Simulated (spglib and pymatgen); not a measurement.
```cif
data_Co4O16P4Sr2
_chemical_formula_sum 'Sr2 Co4 P4 O16'
_space_group_name_H-M_alt 'P-1'
_space_group_IT_number 2
_space_group_name_Hall '-P 1'
_cell_length_a 5.07487
_cell_length_b 8.74051
_cell_length_c 9.42547
_cell_angle_alpha 113.893
_cell_angle_beta 102.835
_cell_angle_gamma 92.954
loop_
_space_group_symop_operation_xyz
  'x, y, z'
  '-x, -y, -z'
loop_
_atom_site_label
_atom_site_type_symbol
_atom_site_symmetry_multiplicity
_atom_site_Wyckoff_symbol
_atom_site_fract_x
_atom_site_fract_y
_atom_site_fract_z
_atom_site_occupancy
Sr1 Sr 2 i 0.22360 0.73600 0.05060 1
Co1 Co 2 i 0.84690 0.08910 0.30150 1
Co2 Co 2 i 0.38760 0.60820 0.41350 1
P1 P 2 i 0.10900 0.28040 0.69370 1
P2 P 2 i 0.31310 0.21100 0.19180 1
O1 O 2 i 0.01630 0.11950 0.71220 1
O2 O 2 i 0.03610 0.43420 0.82440 1
O3 O 2 i 0.41680 0.29390 0.69800 1
O4 O 2 i 0.07270 0.73090 0.47170 1
O5 O 2 i 0.42730 0.36850 0.36170 1
O6 O 2 i 0.99850 0.16740 0.16420 1
O7 O 2 i 0.44880 0.06030 0.20580 1
O8 O 2 i 0.36120 0.25720 0.05940 1
```

Problem. Decompose the zone-centre vibrations into irreducible representations and say which are IR or Raman active.

Solution. Point group -1, 26 atoms in the primitive cell, 78 modes. Γ = 39Ag + 39Au. Acoustic: 3Au. IR active: 36Au. Raman active: 39Ag. Silent: none. (Labels as in phonopy's character tables, standard setting.)

Structure: Materials Project mp-18659, relaxed with DFT. Analysis: spglib and pymatgen, 0.01 Å.
